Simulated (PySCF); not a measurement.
Gas-phase reaction: 2 CH2F2 + 2 C3H4 (propyne) = C2F4 + 3 C2H4

Method: PySCF energies plus ideal-gas RRHO corrections (1 bar). 'Table' is the NASA 1993 thermochemical table (part measured, part estimated). After a fit of one offset per element over all species, the range-separated, M06-2X, PBE0/def2-QZVP and CCSD(T)/def2-TZVPP enthalpies, where run, lie to one side of the table for C2F4 (-34 kJ/mol): a fault of the table's entry, another state or a shared error of the levels is possible; this was not checked at source. † marks an energy on the PBE0/def2-TZVP geometry and frequencies; other levels use their own. MP2 freezes the core. 6-31G* has spherical d functions here. All species are closed-shell singlets. B3LYP is the form with VWN-RPA correlation. MP2 isn't extrapolated to the basis-set limit. The table's entry may be an old estimate for CH2F2, C2F4 (not checked at source).

```
level               ΔH°(298 K), kJ
------------------  --------------
table                         35.4
B3LYP/6-31G*                     ?
MP2/def2-TZVPP†               50.8
PBE/def2-SVP                 -42.7
r2SCAN/def2-TZVP†                ?
LDA/def2-TZVP†               -26.7
ωB97M-V/def2-TZVP†               ?
```

Question: Complete the blanks.

Answer: 
- B3LYP/6-31G*, ΔH°(298 K), kJ: -31.7
- r2SCAN/def2-TZVP†, ΔH°(298 K), kJ: -7.7
- ωB97M-V/def2-TZVP†, ΔH°(298 K), kJ: 1.8
